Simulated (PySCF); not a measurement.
Gas-phase reaction: 2 SiCl4 ⇌ 2 SiCl3 + Cl2

Method: PySCF energies plus ideal-gas RRHO corrections (1 bar). Table values come from the NASA 1993 polynomials. After a fit of one offset per element over all species, the range-separated, M06-2X, PBE0/def2-QZVP and CCSD(T)/def2-TZVPP enthalpies, where run, lie to one side of the table for SiCl3 (+68 kJ/mol): a fault of the table's entry, another state or a shared error of the levels is possible; this was not checked at source. † marks an energy on the PBE0/def2-TZVP geometry and frequencies; other levels use their own. Open shells (unrestricted): SiCl3 (multiplicity 2); the rest are closed-shell singlets. For this reaction the table lies outside the span of B3LYP, CCSD(T), M06-2X, MP2, PBE0, r2SCAN, ωB97M-V, ωB97X-V in their largest bases here; which side is off was not settled. The table's entry may be an old estimate for SiCl4, SiCl3 (not checked at source).

PBE/def2-TZVP† gives ΔH°(298 K) = 605.4 kJ.

Problem. What does PBE/def2-SVP give, and where does the table lie?

Solution. PBE/def2-SVP: 623.1 kJ. Table: 544.7 kJ.
